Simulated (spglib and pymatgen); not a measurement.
```yaml
crystal:
  lattice:
    - [3.79715, 0.00000, 0.00000]
    - [-1.89857, 3.28843, 0.00000]
    - [0.00000, 0.00000, 6.15259]
  atoms:
    - { symbol: Zr, position: [0.00000, 0.00000, 0.00000] }
    - { symbol: Cu, position: [0.66667, 0.33333, 0.36111] }
    - { symbol: Cu, position: [0.33333, 0.66667, 0.63889] }
    - { symbol: P, position: [0.66667, 0.33333, 0.74783] }
    - { symbol: P, position: [0.33333, 0.66667, 0.25217] }
```

Question: Give the reciprocal lattice vectors (with 2π) and the volume of the Brillouin zone.

Answer: rows in 1/Å:
```
1.6547  0.9553  0.0000
0.0000  1.9107  0.0000
0.0000  0.0000  1.0212
```

Zone volume 3.229 Å⁻³.

Question: How many irreducible k-points remain of a Γ-centred 7×7×4 mesh, with time reversal?

Answer: 28 of 196.

Question: Which high-symmetry points and path would a band plot use?

Answer: One answer among several that fit: the path of Hinuma et al. (seekpath, lattice type hP2): Γ–M, M–K, K–Γ, Γ–A, A–L, L–H, H–A, L–M, H–K.

```csv
point,k1,k2,k3
Γ,0.0000,0.0000,0.0000
M,0.5000,0.0000,0.0000
K,0.3333,0.3333,0.0000
A,0.0000,0.0000,0.5000
L,0.5000,0.0000,0.5000
H,0.3333,0.3333,0.5000
```

Structure: Materials Project mp-8219, relaxed with DFT. (spglib and pymatgen; tolerance 0.01 Å.)
